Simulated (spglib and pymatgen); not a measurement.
Consider the following.

```cif
data_Al3CoZr2
_chemical_formula_sum 'Zr2 Al3 Co1'
_space_group_name_H-M_alt 'P 1'
_space_group_IT_number 1
_cell_length_a 5.17669
_cell_length_b 5.17669
_cell_length_c 5.17669
_cell_angle_alpha 60.945
_cell_angle_beta 60.945
_cell_angle_gamma 60.945
loop_
_space_group_symop_operation_xyz
  'x, y, z'
loop_
_atom_site_label
_atom_site_type_symbol
_atom_site_fract_x
_atom_site_fract_y
_atom_site_fract_z
_atom_site_occupancy
Zr1 Zr 0.62689 0.62689 0.62689 1
Zr2 Zr 0.37311 0.37311 0.37311 1
Al1 Al 0.00000 0.50000 0.00000 1
Al2 Al 0.00000 0.00000 0.50000 1
Al3 Al 0.50000 0.00000 0.00000 1
Co1 Co 0.00000 0.00000 0.00000 1
```

Determine the space group and list the independent atoms.

Trigonal, point group -3m, Pearson symbol hR6; the primitive cell holds 6 atoms. Sites, in one of the equivalent choices of origin:

Space group R-3m, hexagonal axes (No. 166); a = b = 5.2505 Å, c = 12.5889 Å, α = β = 90.00°, γ = 120.00°

| atom | site | symmetry | x | y | z |
|---|---|---|---|---|---|
| Zr | 6c | 3m | 0.0000 | 0.0000 | 0.3731 |
| Al | 9d | .2/m | 0.5000 | 0.5000 | 0.5000 |
| Co | 3a | -3m | 0.0000 | 0.0000 | 0.0000 |

The structure is the DFT-relaxed one (GGA, GGA+U or r2SCAN) of Materials Project entry mp-1215510. By spglib and pymatgen, symprec 0.01 Å.
